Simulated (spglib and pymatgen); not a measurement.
Film: Dy4Sb3, I-43d (No. 220), a = b = c = 9.1657 Å, α = β = γ = 90.00°.

Substrate: GaN, P6₃mc (No. 186), a = b = 3.1889 Å, c = 5.1924 Å, α = β = 90.00°, γ = 120.00°; face (100).

Find a small coincidence cell for low-index faces of Dy4Sb3 on GaN (100), and its misfit.

This is not unique; one that fits is lattice matching after Zur and McGill, cells up to 250 Å², about 3 % in length and 1 % in angle, strain as put on the film; geometry alone, chemistry at the interface ignored.

```csv
film face,film meshes,substrate meshes,area (Å²),side 1 (Å),side 2 (Å),angle (°),strain 1 (%),strain 2 (%)
(001),none,–,–,–,–,–,–,–
(110),none,–,–,–,–,–,–,–
(111),none,–,–,–,–,–,–,–
(211),2,12,198.7,12.76,15.58,90.0,-1.6,-1.9
```

GaN: Coordinates from mp-804 of the Materials Project (computed, not measured).

Structure: Materials Project mp-1927, relaxed with DFT. By spglib and pymatgen, symprec 0.01 Å.
